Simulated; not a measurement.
This concerns the energy of configuration A over configuration B. The value is E(A) − E(B).

Cell A: a slab of composition Ti20HN20, 41 atoms, square cell of 6.00 Å (36.0 Å²), symmetry P4mm within 0.02 Å, 10.0 Å thick under 15 Å of vacuum, in-plane vectors held at the given values, so it may be strained; planes from bottom to top: Ti4N4 × 5 | H, its two faces unlike (dipole correction applied); a model cell; spin state with PBE: no moments, k-point mesh 4×4×1.
```xyz
41
Lattice="5.9963 0.0000 0.0000 0.0000 5.9963 0.0000 0.0000 0.0000 25.5000" Properties=species:S:1:pos:R:3 pbc="T T T"
Ti    -0.0058    -0.0058     8.0945
N      1.4991     1.4991     7.9411
Ti    -0.0058     3.0039     8.0945
N      1.4991     4.4972     7.9208
Ti     3.0039    -0.0058     8.0945
N      4.4972     1.4991     7.9208
Ti     3.0039     3.0039     8.0945
N      4.4972     4.4972     7.9055
Ti     1.4991     1.4991    10.1257
N      2.9977     2.9977    10.0971
Ti     1.4991     4.4972    10.0939
N      2.9977     0.0004    10.0971
Ti     4.4972     1.4991    10.0939
N      0.0004     2.9977    10.0971
Ti     4.4972     4.4972    10.0926
N      0.0004     0.0004    10.0971
Ti    -0.0050    -0.0050    12.2287
N      1.4991     1.4991    12.2303
Ti    -0.0050     3.0031    12.2287
N      1.4991     4.4972    12.2169
Ti     3.0031    -0.0050    12.2287
N      4.4972     1.4991    12.2169
Ti     3.0031     3.0031    12.2287
N      4.4972     4.4972    12.2182
Ti     1.4991     1.4991    14.2531
N      2.9950     2.9950    14.3368
Ti     1.4991     4.4972    14.3515
N      2.9950     0.0031    14.3368
Ti     4.4972     1.4991    14.3515
N      0.0031     2.9950    14.3368
Ti     4.4972     4.4972    14.3372
N      0.0031     0.0031    14.3368
Ti    -0.0359    -0.0359    16.3421
N      1.4991     1.4991    16.8863
Ti    -0.0359     3.0340    16.3421
N      1.4991     4.4972    16.5380
Ti     3.0340    -0.0359    16.3421
N      4.4972     1.4991    16.5380
Ti     3.0340     3.0340    16.3421
N      4.4972     4.4972    16.5490
H      1.4991     1.4991    17.9227
```

Cell B: a slab of composition Ti20HN20, 41 atoms, square cell of 6.00 Å (36.0 Å²), symmetry P4mm within 0.02 Å, 10.4 Å thick under 16 Å of vacuum, in-plane vectors held at the given values, so it may be strained; planes from bottom to top: Ti4N4 × 5 | H, its two faces unlike (dipole correction applied); a model cell; partly filled levels (a metallic host or states in the gap) with PBE; spin state with PBE: no moments, k-point mesh 4×4×1.
```xyz
41
Lattice="5.9963 0.0000 0.0000 0.0000 5.9963 0.0000 0.0000 0.0000 26.1417" Properties=species:S:1:pos:R:3 pbc="T T T"
Ti     0.0000     0.0000     8.1034
N      1.4977     1.4977     7.9311
Ti     0.0000     2.9981     8.1117
N      1.4977     4.4986     7.9311
Ti     2.9981     0.0000     8.1117
N      4.4986     1.4977     7.9311
Ti     2.9981     2.9981     8.1104
N      4.4986     4.4986     7.9311
Ti     1.5073     1.5073    10.1183
N      2.9981     2.9981    10.1107
Ti     1.5073     4.4890    10.1183
N      2.9981     0.0000    10.1121
Ti     4.4890     1.5073    10.1183
N      0.0000     2.9981    10.1121
Ti     4.4890     4.4890    10.1183
N      0.0000     0.0000    10.0856
Ti     0.0000     0.0000    12.2119
N      1.5002     1.5002    12.2344
Ti     0.0000     2.9981    12.2263
N      1.5002     4.4961    12.2344
Ti     2.9981     0.0000    12.2263
N      4.4961     1.5002    12.2344
Ti     2.9981     2.9981    12.2175
N      4.4961     4.4961    12.2344
Ti     1.4647     1.4647    14.3545
N      2.9981     2.9981    14.3693
Ti     1.4647     4.5316    14.3545
N      2.9981     0.0000    14.3628
Ti     4.5316     1.4647    14.3545
N      0.0000     2.9981    14.3628
Ti     4.5316     4.5316    14.3545
N      0.0000     0.0000    14.3499
Ti     0.0000     0.0000    16.5806
N      1.5125     1.5125    16.4998
Ti     0.0000     2.9981    16.3736
N      1.5125     4.4838    16.4998
Ti     2.9981     0.0000    16.3736
N      4.4838     1.5125    16.4998
Ti     2.9981     2.9981    16.3439
N      4.4838     4.4838    16.4998
H      0.0000     0.0000    18.3333
```

Computed with an electronic-structure code (plane waves, PAW), the program's default PAW set, cutoff 420 eV, 500 eV for r2SCAN. The structures are at rest with PBE, within the held lattices; other levels are single points on them. Neutral cells; Fermi-Dirac smearing of at most 0.05 eV in the solids, energies taken to zero width. The lattices are those relaxed with PBE or held as stated, so at other levels the solids can be strained, which adds to the spread. Larger cells are relaxed from a start prepared with the learned potential CHGNet, on a coarser mesh till forces fall under 0.03 eV/Å, which some starts already meet. A dispersion term (D3(BJ), or D4 for r2SCAN) was computed beside these levels and is taken off wherever the name lacks it. The PAW files were made for PBE and serve at the other functionals too. Space groups of crystals are read within 0.01 Å. No zero-point or thermal terms. Cells are local rest points, mostly with their start's symmetry. Values are for these cell sizes. Cell A has symmetry P4mm within 0.02 Å and got no random move, so less symmetric positions, which may lie lower, weren't tried. Cell B has symmetry P4mm within 0.02 Å and got no random move, so less symmetric positions, which may lie lower, weren't tried.

Question: Predict the value from r2SCAN.

Answer: 0.55 eV for A less B, so B lies lower.

Question: How does the value move with the functional?

Answer: 
| Functional | value (eV) | less r2SCAN |
|---|---|---|
| PBE | 0.26 | -0.29 |

The levels shown span 0.29 eV, from PBE (0.26) to r2SCAN (0.55).

The program is a first-principles code.
